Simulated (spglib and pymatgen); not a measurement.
```
CELL_PARAMETERS angstrom
     -1.97606     1.97606     5.13197
      1.97606    -1.97606     5.13197
      1.97606     1.97606    -5.13197
ATOMIC_POSITIONS crystal
  Yb 0.00000 0.00000 0.00000
  Co 0.75000 0.25000 0.50000
  Co 0.25000 0.75000 0.50000
  Ge 0.37062 0.37062 0.00000
  Ge 0.62938 0.62938 0.00000
```

Question: Give it as an XYZ file.

Answer: 
```xyz
5
Lattice="-1.9761 1.9761 5.1320 1.9761 -1.9761 5.1320 1.9761 1.9761 -5.1320" Properties=species:S:1:pos:R:3 pbc="T T T"
Yb     0.0000     0.0000     0.0000
Co     0.0000     1.9761     2.5660
Co     1.9761     0.0000     2.5660
Ge     0.0000     0.0000     3.8040
Ge     0.0000     0.0000     6.4599
```

The structure is the DFT-relaxed one (GGA, GGA+U or r2SCAN) of Materials Project entry mp-568902. (spglib and pymatgen; tolerance 0.01 Å.)
